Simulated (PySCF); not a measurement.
Gas-phase reaction: SiH + SiH₃ + 2 SiHCl₃ ⇌ 2 H₃SiSiCl₃

Computed with PySCF and rigid-rotor harmonic-oscillator thermochemistry at 1 bar. † marks an energy on the PBE0/def2-TZVP geometry and frequencies. Open shells (unrestricted): SiH (multiplicity 2), SiH₃ (multiplicity 2); the rest are closed-shell singlets. Spin-orbit splitting is ignored; it lowers the true energy and changes the entropy of SiH. H₃SiSiCl₃: computed as isolated molecules; such fragments, hydroxides, amides, oligomers or adducts are transient or little studied in the gas.

M06-2X/def2-TZVP† gives ΔH°(298 K) = -472 kJ.

Problem. What do HF/def2-TZVP†, ωB97M-V/def2-TZVP†, PBE/def2-TZVP† give?

Solution. HF/def2-TZVP†: -353 kJ; ωB97M-V/def2-TZVP†: -486 kJ; PBE/def2-TZVP†: -484 kJ. For scale, ΔH°(298 K) is -472 kJ at this level, -486 kJ at ωB97M-V/def2-TZVP†, and runs from -564 to -353 kJ over the 19 levels computed.
